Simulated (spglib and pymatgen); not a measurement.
# LaSi$_{3}$Rh in I4mm

Space group I4mm (No. 107); a = b = 4.270 Å, c = 9.869 Å, α = β = γ = 90.00°

```json
[
 {"atom": "La", "site": "2a", "symmetry": "4mm", "x": "0.0000", "y": "0.0000", "z": "0.9995"},
 {"atom": "Si", "site": "2a", "symmetry": "4mm", "x": "0.0000", "y": "0.0000", "z": "0.4119"},
 {"atom": "Si", "site": "4b", "symmetry": "2mm.", "x": "0.0000", "y": "0.5000", "z": "0.2620"},
 {"atom": "Rh", "site": "2a", "symmetry": "4mm", "x": "0.0000", "y": "0.0000", "z": "0.6545"}
]
```

Problem. Do the factor-group analysis of the Γ-point phonons.

Solution. Point group 4mm, 5 atoms in the primitive cell, 15 modes. Γ = 4A1 + B1 + 5E. Acoustic: A1 + E. IR active: 3A1 + 4E. Raman active: 3A1 + B1 + 4E. Silent: none. (Labels as in phonopy's character tables, standard setting.)

Coordinates from mp-1070124 of the Materials Project (computed, not measured). (spglib and pymatgen; tolerance 0.01 Å.)
